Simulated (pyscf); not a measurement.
Multi-bond step: `[SiH3][SiH2][GeH3]` + `[FH]` + `[FH]` → `[F][SiH]([SiH3])[GeH3]` + `[H][H]` + `[FH]`

Gas phase, singlet surface, charge 0. Bonds broken: Si2–H4, H12–F13, H14–F15. Bonds formed: Si2–F13, H4–H14, H12–F15. Single points on ωB97X-D3(BJ)/def2-SVP structures (PySCF, gas phase).

Transition state (Å):

```xyz
15

Si     1.2055    -0.5085     0.4212
Si    -0.3702     1.2001     0.2932
Ge    -2.4540     0.1219     0.7955
H     -1.0824     1.2676    -1.2500
H      0.7212    -1.6147     1.2962
H      2.5102     0.0067     0.9213
H      1.3907    -1.0242    -0.9669
H     -0.3671     2.3414     1.2480
H     -3.6735     1.0313     0.5486
H     -2.6225    -1.1324    -0.0869
H     -2.4833    -0.3264     2.2708
H      0.9574     1.9067    -1.7950
F      0.9806     2.2382    -0.6526
H     -0.4462     1.2532    -1.9382
F      0.5423     1.4250    -2.6865
```

One imaginary mode, 1148i cm⁻¹; descent along it reached the two sides named, in the forms told below.

| bond | change | reactant side (Å) | saddle | product side |
|---|---|---|---|---|
| Si2–H4 | breaks | 1.508 | 1.701 | 3.9 |
| H12–F13 | breaks | 0.938 | 1.190 | 1.693 |
| H14–F15 | breaks | 0.936 | 1.252 | 2.338 |
| Si2–F13 | forms | 3.1 | 1.949 | 1.675 |
| H4–H14 | forms | 1.667 | 0.937 | 0.761 |
| H12–F15 | forms | 1.683 | 1.095 | 0.936 |

Electronic energies relative to the separated reactants (eV):

| level | barrier | reaction energy | reverse barrier |
|---|---|---|---|
| ωB97X-D3(BJ)/def2-TZVP | 1.10 | -0.98 | 2.08 |
| PBE/def2-TZVP | 0.70 | -0.94 | 1.64 |
| r²SCAN/def2-TZVP | 0.77 | -1.03 | 1.81 |
| B3LYP-D3(BJ)/def2-TZVP | 0.96 | -1.02 | 1.98 |
| PBE0-D3(BJ)/def2-TZVP | 0.94 | -0.88 | 1.82 |
| M06-2X/def2-TZVP | 1.09 | -1.04 | 2.13 |
| ωB97M-D3(BJ)/def2-TZVP | 1.07 | -0.97 | 2.05 |
| HF/def2-TZVP | 2.39 | -0.95 | 3.33 |

With ωB97M-D3(BJ)/def2-TZVP energies and thermal terms (ideal gas, 1 atm, RRHO with modes under 100 cm⁻¹ raised to 100, one conformer, R ln 2 for chiral ones without a mode under 150 cm⁻¹), in eV:

```json
[
 {"T (K)": "298", "ΔH‡": "1.03", "ΔG‡": "1.90", "ΔH": "-1.07", "ΔG": "-1.00"},
 {"T (K)": "600", "ΔH‡": "1.02", "ΔG‡": "2.80", "ΔH": "-1.04", "ΔG": "-0.95"},
 {"T (K)": "900", "ΔH‡": "1.05", "ΔG‡": "3.68", "ΔH": "-1.02", "ΔG": "-0.91"},
 {"T (K)": "1200", "ΔH‡": "1.11", "ΔG‡": "4.54", "ΔH": "-1.01", "ΔG": "-0.87"}
]
```

On the reactant side the descent ends in a bound adduct, 0.39 eV under the separated species and 1.49 eV under the saddle at ωB97X-D3(BJ)/def2-TZVP. On the product side the descent ends in a complex (not fully relaxed), 0.29 eV under the separated species and 2.37 eV under the saddle at ωB97X-D3(BJ)/def2-TZVP. This is the saddle that the search found; another between the same sides may lie lower. Elements up to Kr have no core potential and no relativistic terms here.
